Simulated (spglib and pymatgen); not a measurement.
# HoEr in P-6m2

```cif
data_ErHo
_chemical_formula_sum 'Ho1 Er1'
_space_group_name_H-M_alt 'P-6m2'
_space_group_IT_number 187
_space_group_name_Hall 'P -6 2'
_cell_length_a 3.56291
_cell_length_b 3.56291
_cell_length_c 5.72148
_cell_angle_alpha 90.000
_cell_angle_beta 90.000
_cell_angle_gamma 120.000
loop_
_atom_site_label
_atom_site_type_symbol
_atom_site_symmetry_multiplicity
_atom_site_Wyckoff_symbol
_atom_site_fract_x
_atom_site_fract_y
_atom_site_fract_z
_atom_site_occupancy
Ho1 Ho 1 a 0.00000 0.00000 0.00000 1
Er1 Er 1 d 0.33333 0.66667 0.50000 1
```

Task: How many optical modes are there at Γ, of which symmetry, and which show in IR and Raman spectra?

Result: Point group -6m2, 2 atoms in the primitive cell, 6 modes. Γ = 2E' + 2A2''. Acoustic: E' + A2''. IR active: E' + A2''. Raman active: E'. Silent: none. (Labels as in phonopy's character tables, standard setting.)

Coordinates from mp-1223785 of the Materials Project (computed, not measured). (spglib and pymatgen; tolerance 0.01 Å.)
